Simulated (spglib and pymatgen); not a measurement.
Space group C2/c (No. 15); a = 7.1938 Å, b = 8.5721 Å, c = 6.9552 Å, α = 90.00°, β = 109.50°, γ = 90.00°

```json
[
 {"atom": "Na", "site": "4e", "symmetry": "2", "x": "0.0000", "y": "0.6503", "z": "0.2500"},
 {"atom": "Cu", "site": "4a", "symmetry": "-1", "x": "0.0000", "y": "0.0000", "z": "0.0000"},
 {"atom": "S", "site": "4e", "symmetry": "2", "x": "0.0000", "y": "0.3035", "z": "0.2500"},
 {"atom": "O", "site": "8f", "symmetry": "1", "x": "0.1021", "y": "0.2006", "z": "0.1386"},
 {"atom": "O", "site": "8f", "symmetry": "1", "x": "0.1479", "y": "0.4022", "z": "0.3975"},
 {"atom": "F", "site": "4e", "symmetry": "2", "x": "0.0000", "y": "0.0933", "z": "0.7500"}
]
```

List the strongest reflections for neutron radiation (λ = 1.5401 Å).

Simulated powder pattern, neutron, λ = 1.5401 Å (kinematic, ideal powder, no thermal factors, coherent scattering alone; the 30 strongest lines at most, above 1 %, up to 2θ = 90°):

```
2θ (°)  d (Å)  I/Imax (%)       hkl
------  -----  ----------  --------
16.65   5.318          52     (110)
18.51   4.789          34  (-1 1 1)
26.25   3.391         100     (200)
27.95   3.188          81  (-1 1 2)
32.83   2.725          54  (-2 2 1)
34.40   2.604          41     (022)
38.41   2.341          83     (131)
38.96   2.309          54  (-3 1 1)
39.73   2.266          36     (221)
40.25   2.238          54  (-1 1 3)
41.26   2.186          64     (310)
41.56   2.170          50  (-3 1 2)
44.42   2.037          51     (041)
46.31   1.959          50  (-2 2 3)
49.41   1.843          75     (222)
53.17   1.721          99  (-2 4 2)
53.99   1.696          31  (-1 1 4)
55.20   1.662          32     (150)
57.21   1.609          50     (331)
58.18   1.584          42     (133)
62.69   1.480          38  (-1 3 4)
64.48   1.444          79  (-4 0 4)
64.87   1.436          36     (152)
68.85   1.362          41  (-3 5 2)
71.76   1.314          39     (204)
73.94   1.280          42  (-2 6 2)
77.88   1.225          39     (530)
78.43   1.218          42  (-1 5 4)
87.86   1.110          41     (172)
88.88   1.100          58  (-5 5 2)
```

Coordinates from mp-1189612 of the Materials Project (computed, not measured). Analysis: spglib and pymatgen, 0.01 Å.
